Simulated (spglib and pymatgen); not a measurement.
```cif
data_AlB4Mg
_chemical_formula_sum 'Mg1 Al1 B4'
_space_group_name_H-M_alt 'P6/mmm'
_space_group_IT_number 191
_space_group_name_Hall '-P 6 2'
_cell_length_a 3.02732
_cell_length_b 3.02732
_cell_length_c 6.72194
_cell_angle_alpha 90.000
_cell_angle_beta 90.000
_cell_angle_gamma 120.000
loop_
_atom_site_label
_atom_site_type_symbol
_atom_site_symmetry_multiplicity
_atom_site_Wyckoff_symbol
_atom_site_fract_x
_atom_site_fract_y
_atom_site_fract_z
_atom_site_occupancy
Mg1 Mg 1 b 0.00000 0.00000 0.50000 1
Al1 Al 1 a 0.00000 0.00000 0.00000 1
B1 B 4 h 0.33333 0.66667 0.23369 1
```

What layers does a cut along (001) meet, and what is the surface unit cell?

Surface mesh 3.027 Å × 3.027 Å, angle 120.0°, area 7.94 Å². The stacking repeats (up to a lateral shift) every 6.722 Å. Layers (atoms within 0.1 Å grouped), per mesh:

| layer | height (Å) | atoms | gap to next (Å) |
|---|---|---|---|
| 1 | 0.00 | Mg | 1.79 |
| 2 | 1.79 | B2 | 1.57 |
| 3 | 3.36 | Al | 1.57 |
| 4 | 4.93 | B2 | 1.79 |

Coordinates from mp-1207086 of the Materials Project (computed, not measured). By spglib and pymatgen, symprec 0.01 Å.
